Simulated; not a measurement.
**Quick settings and what they miss: Rb3Sb (Fm-3m, 4 atoms in the cell)**

Self-consistent single point.

```
Rb3Sb
1.0
    0.00000     4.43380     4.43380
    4.43380     0.00000     4.43380
    4.43380     4.43380     0.00000
Rb Sb
3 1
Cartesian
  0.00000   0.00000   0.00000
  6.65070   6.65070   6.65070
  2.21690   2.21690   2.21690
  4.43380   4.43380   4.43380
```

Level of theory: LDA (PW92), default PAW files made with PBE (plane waves).

Base settings: basis.ecutwfc = 30.9 Ry; kpoints.mp_grid.grid = 7 7 7; hamiltonian.xc = lda; hamiltonian.pseudopotentials = {kind: paw} (the program's default PAW files); scf.occupations.method = gaussian; scf.occupations.width = 0.0037 Ry.

Tight run (finer mesh or higher cutoff; not a proven limit): basis.ecutwfc: 30.9 Ry → 43.4 Ry; kpoints.mp_grid.grid: 7 7 7 → 10 10 10; scf.convergence.dr2_threshold: default (1e-07 eV) → 1e-09 eV. It gave gap on the k-point mesh 0.28 eV; pressure -1.34 GPa.

Quick runs, as changes from the base:
- A: the base itself
- B: basis.ecutwfc: 30.9 Ry → 21.7 Ry; kpoints.mp_grid.grid: 7 7 7 → 8 8 8; hamiltonian.xc: lda → pbesol [PBEsol]
- C: basis.ecutwfc: 30.9 Ry → 15.4 Ry; kpoints.mp_grid.grid: 7 7 7 → 8 8 8; scf.occupations.method: gaussian → fermi_dirac; scf.occupations.width: 0.0037 Ry → 0.01 Ry
- D: basis.ecutwfc: 30.9 Ry → 24.6 Ry; kpoints.mp_grid.grid: 7 7 7 → 6 6 6; scf.occupations.method: gaussian → cold; scf.occupations.width: 0.0037 Ry → 0.0147 Ry; scf.convergence.dr2_threshold: default (1e-07 eV) → 0.001 eV; width narrowed by the program to 0.0397 eV
- E: basis.ecutwfc: 30.9 Ry → 24.6 Ry; kpoints.mp_grid.grid: 7 7 7 → 2 2 2; scf.occupations.width: 0.0037 Ry → 0.0367 Ry; scf.convergence.dr2_threshold: default (1e-07 eV) → 0.0001 eV
- F: basis.ecutwfc: 30.9 Ry → 15.4 Ry; kpoints.mp_grid.grid: 7 7 7 → 2 2 2
- G: kpoints.mp_grid.grid: 7 7 7 → 3 3 3; hamiltonian.xc: lda → b3lyp [B3LYP]
- H: kpoints.mp_grid.grid: 7 7 7 → 3 3 3; hamiltonian.xc: lda → hse06 [HSE06]

Energies are extrapolated to zero smearing width, which holds to low order in the width alone.

Dashes: energy of B, G, H, another energy zero; gap of C, E, F, left out as unsure on this mesh or at this smearing; count of G, H, another kind of functional, whose work the count does not hold.

Gaps are read on each run's own mesh, which may miss the band edges.

† marks runs with another functional, U, potentials or spin treatment: their distance from the tight run is not a convergence error alone.

The count of work is k-points × plane waves × bands × iterations; it is no time. 

Pressures in the table are the program's without its Pulay estimate, at a fixed set of plane waves; the tight run's value above holds the estimate.

The starting cell comes from a database of computed structures (which also holds hypothetical and non-ambient phases and stackings), without a prior relaxation at this level. Its lattice was rescaled by a random factor within 2.5 % of one. Spin-orbit coupling is off.

| run | energy less tight (meV/atom) | pressure less tight (GPa) | gap on the mesh less tight (eV) | count of work / tight |
|---|---|---|---|---|
| A | 0.4 | -0.01 | 0.007 | 0.19 |
| B† | – | -0.32 | 0.148 | 0.16 |
| C | 1739.2 | -38.63 | – | 0.12 |
| D | 3.3 | -0.15 | 0.002 | 0.089 |
| E | 80.7 | 0.24 | – | 0.021 |
| F | 1842.6 | -39.13 | – | 0.012 |
| G† | – | 1.96 | 1.177 | – |
| H† | – | 1.34 | 0.831 | – |

Among the runs at the tight run's level, the energy misses run from 0.4 to 1842.6 meV/atom.

Keys are those of the program.
